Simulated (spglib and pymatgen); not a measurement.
# Zr₆Fe₂₃: one structure

A powder of Zr6Fe23 is cubic.

Simulated powder pattern, Cu Kα1, λ = 1.54056 Å (kinematic, ideal powder, no thermal factors, no anomalous dispersion; the 18 strongest lines at most, above 1 %, up to 2θ = 90°):

| 2θ (°) | I/Imax (%) |
|---|---|
| 33.24 | 13 |
| 37.50 | 23 |
| 39.87 | 73 |
| 43.57 | 100 |
| 45.68 | 17 |
| 46.37 | 14 |
| 49.04 | 5.9 |
| 50.97 | 7.3 |
| 55.88 | 7.2 |
| 60.53 | 6.0 |
| 64.97 | 9.9 |
| 67.66 | 18 |
| 69.25 | 9.3 |
| 73.42 | 7.9 |
| 73.93 | 5.8 |
| 80.01 | 13 |
| 81.51 | 16 |
| 85.49 | 8.2 |

**Question.** Assign Miller indices and find the cell.

**Answer.** With 1/d² = (h² + k² + l²)/a², the values of sin²θ stand in the ratios 19 : 24 : 27 : 32 : 35 : 36 : 40 : 43 : 51 : 59 : 67 : 72 : 75 : 83 : 84 : 96 : 99 : 107. Centring F, a = 11.740 Å, b = 11.740 Å, c = 11.740 Å, α = 90.00°, β = 90.00°, γ = 90.00°. Lines: 33.24° (331), 37.50° (422), 39.87° (511)+(333), 43.57° (440), 45.68° (531), 46.37° (600)+(442), 49.04° (620), 50.97° (533), 55.88° (551)+(711), 60.53° (731)+(553), 64.97° (733), 67.66° (822)+(660), 69.25° (555)+(751), 73.42° (753)+(911), 73.93° (842), 80.01° (844), 81.51° (933)+(771), 85.49° (951)+(773). The structure behind the pattern has space group Fm-3m (No. 225); the lines alone need not fix it.

Structure: Materials Project mp-582924, relaxed with DFT. (spglib and pymatgen; tolerance 0.01 Å.)
